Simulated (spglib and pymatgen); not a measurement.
Space group Pnma (No. 62); a = 6.548 Å, b = 7.068 Å, c = 4.675 Å, α = β = γ = 90.00°

```tsv
atom	site	symmetry	x	y	z
Bi	4c	.m.	0.3647	0.2500	0.0437
F	8d	1	0.1655	0.0613	0.3685
F	4c	.m.	0.0299	0.2500	0.8919
```

Expand the sites to the full conventional cell.

16 atoms, in fractional coordinates:

```
atom       x       y       z
----  ------  ------  ------
Bi    0.1353  0.7500  0.5437
Bi    0.3647  0.2500  0.0437
Bi    0.6353  0.7500  0.9563
Bi    0.8647  0.2500  0.4563
F     0.1655  0.0613  0.3685
F     0.1655  0.4387  0.3685
F     0.3345  0.5613  0.8685
F     0.3345  0.9387  0.8685
F     0.6655  0.0613  0.1315
F     0.6655  0.4387  0.1315
F     0.8345  0.5613  0.6315
F     0.8345  0.9387  0.6315
F     0.0299  0.2500  0.8919
F     0.4701  0.7500  0.3919
F     0.5299  0.2500  0.6081
F     0.9701  0.7500  0.1081
```

Structure: Materials Project mp-23237, relaxed with DFT. (spglib and pymatgen; tolerance 0.01 Å.)
